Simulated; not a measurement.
Step by step: formation energy of ZrZn2 (cubic Laves (MgCu2 type), Fd-3m) from the elements

Consider the formation energy of ZrZn2 (cubic Laves (MgCu2 type), Fd-3m) from the elements. Reaction: Zr (hcp) + 2 Zn (hcp) → ZrZn2 (cubic Laves (MgCu2 type)). Negative: the products are lower in energy. The value is per atom of the solid.

ZrZn2 (cubic Laves (MgCu2 type), Fd-3m), 6 atoms in the cell; spin state with PBE: parallel moments, net moment 1.6 μB a cell. Conventional cell: a = b = c = 7.4005 Å, α = β = γ = 90.00°.

Method: PAW, neutral cells at 0 K with nuclei at rest, on structures from PBE. The program runs with its default PAW set. Other levels take these structures. The lattices are those relaxed with PBE, so at other levels the solids can be strained, which adds to the spread. A dispersion term (D3(BJ), or D4 for r2SCAN) was computed beside these levels and is taken off wherever the name lacks it. The PAW files were made for PBE and serve at the other functionals too. Space groups of crystals are read within 0.01 Å. No search over spin orders was made beyond those shown. Small moments in a metal shrink under a smearing of 0.1 eV, so the spin state is less sure. Where moments are parallel, another order may lie lower. The state moves with the level: ZrZn2 (cubic Laves (MgCu2 type)) has a net moment of 1.7 μB with RPBE and 1.6 μB with PBE.

Total energies of the cells in eV, at zero smearing width. They compare only within one column; the weights balance every element.

| cell | atoms | weight | PBE | RPBE |
|---|---|---|---|---|
| ZrZn2 (cubic Laves (MgCu2 type)) | 6 | +1 | -21645.60270 | -21680.79113 |
| Zr (hcp) | 2 | −1 | -8367.67060 | -8381.32654 |
| Zn (hcp) | 2 | −2 | -6638.06094 | -6648.86818 |

PBE: (-21645.60270) − (-8367.67060) − 2 × (-6638.06094) = -1.810 eV; dividing by 6 atoms gives -0.30 eV/atom.

RPBE: (-21680.79113) − (-8381.32654) − 2 × (-6648.86818) = -1.728 eV; dividing by 6 atoms gives -0.29 eV/atom.

What follows from the PBE value: A formula unit of ZrZn2 has 3 atoms, so it forms with -0.3017 × 3 = -0.905 eV, or -87.3 kJ/mol at 96.485 kJ/mol per eV.
